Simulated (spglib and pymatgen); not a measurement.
Space group P-1 (No. 2); a = 5.1060 Å, b = 6.2386 Å, c = 6.8242 Å, α = 109.79°, β = 96.37°, γ = 106.11°

```json
[
 {"atom": "Na", "site": "2i", "symmetry": "1", "x": "0.1851", "y": "0.3786", "z": "0.3747"},
 {"atom": "Na", "site": "2i", "symmetry": "1", "x": "0.5997", "y": "0.1931", "z": "0.1889"},
 {"atom": "Ni", "site": "2i", "symmetry": "1", "x": "0.3988", "y": "0.3010", "z": "0.7957"},
 {"atom": "Ni", "site": "1c", "symmetry": "-1", "x": "0.0000", "y": "0.5000", "z": "0.0000"},
 {"atom": "Ni", "site": "2i", "symmetry": "1", "x": "0.7965", "y": "0.0979", "z": "0.5980"},
 {"atom": "O", "site": "2i", "symmetry": "1", "x": "0.8712", "y": "0.0107", "z": "0.3260"},
 {"atom": "O", "site": "2i", "symmetry": "1", "x": "0.3287", "y": "0.3853", "z": "0.0730"},
 {"atom": "O", "site": "2i", "symmetry": "1", "x": "0.1019", "y": "0.4072", "z": "0.7125"},
 {"atom": "O", "site": "2i", "symmetry": "1", "x": "0.3114", "y": "0.8169", "z": "0.1398"},
 {"atom": "O", "site": "2i", "symmetry": "1", "x": "0.4816", "y": "0.2227", "z": "0.5216"}
]
```

**Question.** List the strongest reflections for Mo Kα radiation (λ = 0.71073 Å).

**Answer.** Simulated powder pattern, Mo Kα, λ = 0.71073 Å (kinematic, ideal powder, no thermal factors, no anomalous dispersion; the 30 strongest lines at most, above 1 %, up to 2θ = 45°):

```tsv
2θ (°)	I/Imax (%)	hkl
7.72	100	(0 -1 1)
15.48	19	(0 -2 2)
16.19	8.8	(2 -1 0)
16.61	7.6	(111)
16.74	7.1	(-1 1 2)
16.87	12	(-2 0 1)
17.17	11	(102)
17.29	11	(-1 2 1)
18.98	38	(2 -2 1)
19.44	35	(120)
19.56	33	(-1 0 3)
24.11	6.5	(2 -3 2)
24.56	6.6	(1 3 -1)
24.65	6.8	(1 1 -4)+(0 -2 4)
26.40	10	(2 2 -3)
26.45	10	(1 -2 4)
26.52	11	(1 -4 1)
28.06	11	(301)
28.29	10	(-3 2 2)
28.97	9.3	(023)
29.21	2.7	(310)
30.02	5.0	(014)+(032)
30.49	3.8	(2 -4 3)
30.91	3.8	(1 4 -2)
30.99	3.8	(1 2 -5)+(-1 4 1)
31.26	4.5	(0 -4 4)
34.13	4.7	(-4 0 2)
34.73	4.3	(204)
34.99	4.4	(-2 4 2)+(0 -4 5)
38.51	2.7	(4 -4 2)+(3 -5 3)
```

The structure is the DFT-relaxed one (GGA, GGA+U or r2SCAN) of Materials Project entry mp-753301. By spglib and pymatgen, symprec 0.01 Å.
